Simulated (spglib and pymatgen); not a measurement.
## K₄Eu(PS₄)₂: one structure

```cif
data_Eu4K16P8S32
_chemical_formula_sum 'K16 Eu4 P8 S32'
_space_group_name_H-M_alt 'Ibam'
_space_group_IT_number 72
_space_group_name_Hall '-I 2 2c'
_cell_length_a 8.91058
_cell_length_b 18.42394
_cell_length_c 9.83202
_cell_angle_alpha 90.000
_cell_angle_beta 90.000
_cell_angle_gamma 90.000
loop_
_atom_site_label
_atom_site_type_symbol
_atom_site_symmetry_multiplicity
_atom_site_Wyckoff_symbol
_atom_site_fract_x
_atom_site_fract_y
_atom_site_fract_z
_atom_site_occupancy
K1 K 8 j 0.12004 0.08224 0.00000 1
K2 K 8 g 0.00000 0.25631 0.25000 1
Eu1 Eu 4 b 0.00000 0.50000 0.25000 1
P1 P 8 j 0.20558 0.37199 0.00000 1
S1 S 8 j 0.47570 0.10553 0.00000 1
S2 S 16 k 0.20213 0.08081 0.33198 1
S3 S 8 j 0.24457 0.26236 0.00000 1
```

Task: List the strongest reflections for Ag Kα radiation (λ = 0.560885 Å).

Result: Simulated powder pattern, Ag Kα, λ = 0.560885 Å (kinematic, ideal powder, no thermal factors, no anomalous dispersion; the 30 strongest lines at most, above 1 %, up to 2θ = 30°):

| 2θ (°) | I/Imax (%) | hkl |
|---|---|---|
| 3.49 | 64 | (020) |
| 4.01 | 100 | (110) |
| 5.99 | 26 | (121) |
| 6.36 | 18 | (130) |
| 7.41 | 20 | (022) |
| 7.67 | 40 | (112) |
| 9.13 | 62 | (132) |
| 9.45 | 26 | (150) |
| 9.57 | 74 | (042) |
| 9.75 | 41 | (202) |
| 10.05 | 33 | (240) |
| 10.48 | 20 | (060) |
| 10.98 | 56 | (310) |
| 11.50 | 46 | (152) |
| 11.85 | 27 | (321) |
| 12.00 | 100 | (242) |
| 12.59 | 30 | (143) |
| 12.76 | 20 | (170) |
| 12.79 | 16 | (312) |
| 13.10 | 37 | (004) |
| 13.28 | 17 | (233) |
| 13.71 | 22 | (114) |
| 14.46 | 17 | (400) |
| 15.40 | 19 | (352) |
| 17.08 | 39 | (282) |
| 19.21 | 17 | (084) |
| 21.19 | 23 | (552) |
| 22.17 | 18 | (246)+(3 11 0) |
| 22.49 | 18 | (514) |
| 24.13 | 18 | (484) |

Structure: Materials Project mp-1180828, relaxed with DFT. Analysis: spglib and pymatgen, 0.01 Å.
